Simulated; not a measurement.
Worked example: self-consistent single point of K₂CuBiCl₆ (Fm-3m, 10 atoms in the cell) in the unnamed code.

Method: HSE06, default PAW files made with PBE (plane waves; the unnamed code).

```yaml
crystal:
  lattice:
    - [0.00000, 5.28439, 5.28439]
    - [5.28439, 0.00000, 5.28439]
    - [5.28439, 5.28439, 0.00000]
  atoms:
    - { symbol: K, position: [0.75000, 0.75000, 0.75000] }
    - { symbol: K, position: [0.25000, 0.25000, 0.25000] }
    - { symbol: Cu, position: [0.50000, 0.50000, 0.50000] }
    - { symbol: Bi, position: [0.00000, 0.00000, 0.00000] }
    - { symbol: Cl, position: [0.73942, 0.26058, 0.26058] }
    - { symbol: Cl, position: [0.26058, 0.73942, 0.73942] }
    - { symbol: Cl, position: [0.26058, 0.73942, 0.26058] }
    - { symbol: Cl, position: [0.73942, 0.26058, 0.73942] }
    - { symbol: Cl, position: [0.26058, 0.26058, 0.73942] }
    - { symbol: Cl, position: [0.73942, 0.73942, 0.26058] }
```

Reference input (self-consistent single point, DFT, HSE06, plane waves, default PAW files made with PBE): basis.ecutwfc = 30.9 Ry; kpoints.mp_grid.grid = 3 3 3; hamiltonian.xc = hse06; hamiltonian.pseudopotentials = {kind: paw} (the program's default PAW files); scf.occupations.method = fixed. This run's input differs from it in these lines:

```diff
@@ -26,2 +26,3 @@
   occupations: { method: fixed }
+  exx: { singularity: wigner_seitz }
 output:
```

The program printed (abridged):

```
   [... inner SCF lines left out ...]
SCF 1 stopped early in 4 iterations: F = -28586.746101 eV  dr2 = 5.89e-5
Functional: x = pbe(κ = 0.804, μ = 0.2195149727645171) + 0.25 (exact − pbe) at short range (hse, ω = 0.20786987370883472 Å⁻¹), c = pbe(β = 0.06672455060314922); HSE06 as pw.x's `hse` composes it (authors' and Libxc's form: `xc: wpbeh`)
Exchange kernel: α = 0.2500, screened, ω = 0.2079 Å⁻¹, Wigner–Seitz truncation, v(0) = 1046.1707 eV·Å³, q-mesh 3×3×3, nearest image of the exchange supercell L = 22.42 Å, pair-density grid 30×30×30, without the augmentation charges, whose exchange [...]
   [... lines left out ...]
hybrid outer 2: dexx = +1.748e-6 eV, tail = 8.52e-8 eV, Δε = 4.36e-3 eV (about 1.41e-4 eV left of the loop's levels), ΔF = 5.67e-3 eV/Å (tail 8.35e-4)
Exchange kernel: α = 0.2500, screened, ω = 0.2079 Å⁻¹, Wigner–Seitz truncation, v(0) = 1046.1707 eV·Å³, q-mesh 3×3×3, nearest image of the exchange supercell L = 22.42 Å, pair-density grid 30×30×30, without the augmentation charges, whose exchange [...]
SCF 4 converged in 2 iterations: F = -28595.634030 eV  dr2 = 2.16e-9
hybrid outer 3: dexx = +1.477e-9 eV, tail = 5.09e-9 eV, Δε = 4.12e-4 eV (about 1.62e-4 eV left of the loop's levels), ΔF = 7.28e-5 eV/Å (tail 2.73e-4)
the search or the solves at the SCF's close seem to have found levels that the self-consistency loop had missed (the run counts 1) …
hybrid SCF converged: 3 outer / 16 inner (+4 warm-up), last move |dexx| = 1.48e-9 eV, tail = 5.09e-9 eV
Stability not checked (fock_operator)
Free energy (F): -28595.634030 eV
Frozen-core exchange: fock
Internal energy: -28595.634030 eV  (E = F + TS)
E sigma→0 (E₀):  -28595.634030 eV
Fermi energy:    2.984118 eV
--- Forces (eV/Å), atoms counted from 1 ---
   [... lines left out ...]
  atom  10  Cl     0.00000000    -0.00000000     0.37352401
--- Stress (GPa, compression-positive) ---
       -1.409233       0.000000      -0.000000
       -0.000000      -1.409233      -0.000000
       -0.000000      -0.000000      -1.409233
  P = ⅓ Tr σ = -1.4092 GPa (-14.092 kbar)
  The stress holds the Pulay correction. Without it, at fixed plane waves, as pw.x and ABINIT print it: P = -1.4371 GPa
```

The run converged, with 20 iterations in all over 4 SCF loops. Against the reference run the pressure stays at -1.41 GPa, the largest force stays at 0.374 eV/Å and the gap on the mesh stays at 2.607 eV.

The starting cell comes from a database of computed structures (which also holds hypothetical and non-ambient phases and stackings), without a prior relaxation at this level. Its lattice was rescaled by a random factor within 2.5 % of one. Spin-orbit coupling is off. The unnamed code's pressure includes its estimate of the finite-basis (Pulay) stress.

Cost on one core of a shared machine: roughly 80 s.

Keys are those of the unnamed code.
